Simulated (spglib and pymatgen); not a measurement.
## Er₂CoGe₆: a form to analyse

Space group Amm2 (No. 38); a = 4.0479 Å, b = 3.9834 Å, c = 21.4095 Å, α = β = γ = 90.00°

| atom | site | symmetry | x | y | z |
|---|---|---|---|---|---|
| Er | 2b | mm2 | 0.5000 | 0.5000 | 0.2721 |
| Er | 2b | mm2 | 0.5000 | 0.5000 | 0.6087 |
| Co | 2a | mm2 | 0.0000 | 0.0000 | 0.5500 |
| Ge | 2b | mm2 | 0.5000 | 0.5000 | 0.9946 |
| Ge | 2b | mm2 | 0.5000 | 0.5000 | 0.8774 |
| Ge | 2a | mm2 | 0.0000 | 0.0000 | 0.9939 |
| Ge | 2a | mm2 | 0.0000 | 0.0000 | 0.8758 |
| Ge | 2a | mm2 | 0.0000 | 0.0000 | 0.6564 |
| Ge | 2a | mm2 | 0.0000 | 0.0000 | 0.2313 |

Compute the powder pattern for Co Kα radiation (λ = 1.79026 Å).

Simulated powder pattern, Co Kα, λ = 1.79026 Å (kinematic, ideal powder, no thermal factors, no anomalous dispersion; the 30 strongest lines at most, above 1 %, up to 2θ = 90°):

```json
[
 {"2θ (°)": "9.59", "d (Å)": "10.705", "I/Imax (%)": "12", "hkl": "(002)"},
 {"2θ (°)": "19.25", "d (Å)": "5.352", "I/Imax (%)": "4.0", "hkl": "(004)"},
 {"2θ (°)": "25.55", "d (Å)": "4.048", "I/Imax (%)": "2.9", "hkl": "(100)"},
 {"2θ (°)": "26.43", "d (Å)": "3.916", "I/Imax (%)": "3.1", "hkl": "(011)"},
 {"2θ (°)": "29.83", "d (Å)": "3.478", "I/Imax (%)": "13", "hkl": "(013)"},
 {"2θ (°)": "32.19", "d (Å)": "3.229", "I/Imax (%)": "8.4", "hkl": "(104)"},
 {"2θ (°)": "39.07", "d (Å)": "2.677", "I/Imax (%)": "23", "hkl": "(106)"},
 {"2θ (°)": "39.08", "d (Å)": "2.676", "I/Imax (%)": "17", "hkl": "(008)"},
 {"2θ (°)": "39.67", "d (Å)": "2.638", "I/Imax (%)": "100", "hkl": "(113)"},
 {"2θ (°)": "43.31", "d (Å)": "2.426", "I/Imax (%)": "10.0", "hkl": "(017)"},
 {"2θ (°)": "44.45", "d (Å)": "2.366", "I/Imax (%)": "24", "hkl": "(115)"},
 {"2θ (°)": "47.28", "d (Å)": "2.232", "I/Imax (%)": "3.3", "hkl": "(108)"},
 {"2θ (°)": "49.43", "d (Å)": "2.141", "I/Imax (%)": "2.6", "hkl": "(0 0 10)"},
 {"2θ (°)": "50.96", "d (Å)": "2.081", "I/Imax (%)": "12", "hkl": "(117)"},
 {"2θ (°)": "51.99", "d (Å)": "2.042", "I/Imax (%)": "18", "hkl": "(019)"},
 {"2θ (°)": "52.50", "d (Å)": "2.024", "I/Imax (%)": "23", "hkl": "(200)"},
 {"2θ (°)": "53.41", "d (Å)": "1.992", "I/Imax (%)": "22", "hkl": "(020)"},
 {"2θ (°)": "56.46", "d (Å)": "1.893", "I/Imax (%)": "4.7", "hkl": "(1 0 10)"},
 {"2θ (°)": "61.55", "d (Å)": "1.749", "I/Imax (%)": "3.9", "hkl": "(213)"},
 {"2θ (°)": "61.58", "d (Å)": "1.749", "I/Imax (%)": "2.9", "hkl": "(0 1 11)"},
 {"2θ (°)": "63.75", "d (Å)": "1.695", "I/Imax (%)": "2.6", "hkl": "(124)"},
 {"2θ (°)": "66.50", "d (Å)": "1.633", "I/Imax (%)": "7.7", "hkl": "(1 0 12)"},
 {"2θ (°)": "67.35", "d (Å)": "1.614", "I/Imax (%)": "7.1", "hkl": "(208)"},
 {"2θ (°)": "67.78", "d (Å)": "1.605", "I/Imax (%)": "5.9", "hkl": "(1 1 11)"},
 {"2θ (°)": "68.14", "d (Å)": "1.598", "I/Imax (%)": "16", "hkl": "(126)+(028)"},
 {"2θ (°)": "70.34", "d (Å)": "1.554", "I/Imax (%)": "4.9", "hkl": "(217)"},
 {"2θ (°)": "77.02", "d (Å)": "1.438", "I/Imax (%)": "11", "hkl": "(219)"},
 {"2θ (°)": "78.18", "d (Å)": "1.420", "I/Imax (%)": "15", "hkl": "(220)"},
 {"2θ (°)": "81.45", "d (Å)": "1.372", "I/Imax (%)": "3.4", "hkl": "(1 2 10)"},
 {"2θ (°)": "89.16", "d (Å)": "1.275", "I/Imax (%)": "8.3", "hkl": "(1 1 15)"}
]
```

The structure is the DFT-relaxed one (GGA, GGA+U or r2SCAN) of Materials Project entry mp-1206398. (spglib and pymatgen; tolerance 0.01 Å.)
